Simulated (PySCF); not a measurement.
Gas-phase reaction: PO₂ + H₂ ⇌ PH₂ + O₂

Energies from PySCF, thermal terms from the rigid-rotor harmonic-oscillator model, ideal gas at 1 bar. † marks an energy on the PBE0/def2-TZVP geometry and frequencies; other levels use their own. MP2 and CCSD(T) freeze the core. 6-31G* has spherical d functions here. Open shells (unrestricted): PO₂ (multiplicity 2), PH₂ (multiplicity 2), O₂ (multiplicity 3); the rest are closed-shell singlets. B3LYP is the form with VWN-RPA correlation. PH₂: computed as isolated molecules; such fragments, hydroxides, amides, oligomers or adducts are transient or little studied in the gas. MP2 isn't extrapolated to the basis-set limit. CCSD(T) isn't extrapolated to the basis-set limit.

```
level                ΔH°(298 K), kJ
-------------------  --------------
B3LYP/def2-TZVP†                386
CCSD(T)/def2-TZVPP†             395
HF/6-31G*                       200
HF/def2-TZVP†                   264
MP2/def2-TZVPP†                 [?]
PBE/def2-SVP                    310
PBE/def2-TZVP†                  [?]
PBE0/def2-SVP†                  [?]
PBE0/def2-TZVP                  366
ωB97M-V/def2-TZVP†              [?]
```

Q: Complete the blanks.

A: 
- MP2/def2-TZVPP†, ΔH°(298 K), kJ: 445
- PBE/def2-TZVP†, ΔH°(298 K), kJ: 390
- PBE0/def2-SVP†, ΔH°(298 K), kJ: 275
- ωB97M-V/def2-TZVP†, ΔH°(298 K), kJ: 398
